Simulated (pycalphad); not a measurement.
Source of the numbers: pycalphad with the COST 507 light-alloy database (1999); pressure 1 atm. These are 1990s assessments: newer ones move some temperatures and phases. Amounts are mole fractions of atoms. Diffusion is slow at the low end, where real alloys seldom reach equilibrium.

Task: Give the equilibrium state of Ti-10W (at.%) at 2250 K.

Result: LIQUID, fraction 0.916, with 7.8 W at.%; BCC_A2, fraction 0.084, with 34.2 W at.%.

Task: Give the equilibrium state of Ti-10W (at.%) at 550 K.

Result: 
```
T = 550.00 K, P = 101325 Pa, N = 1 mol of atoms
G = -19320 J/mol, H = 6820 J/mol, S = 47.53 J/(mol K)  (SER reference)
chemical potentials (J/mol): Ti -19135, W -20982
phase             fraction      x(Ti)       x(W)
HCP_A3              0.8822     1.0000    1.3e-05
BCC_A2              0.1178     0.1511     0.8489
```

BCC_A2 is bcc; HCP_A3 is hcp.
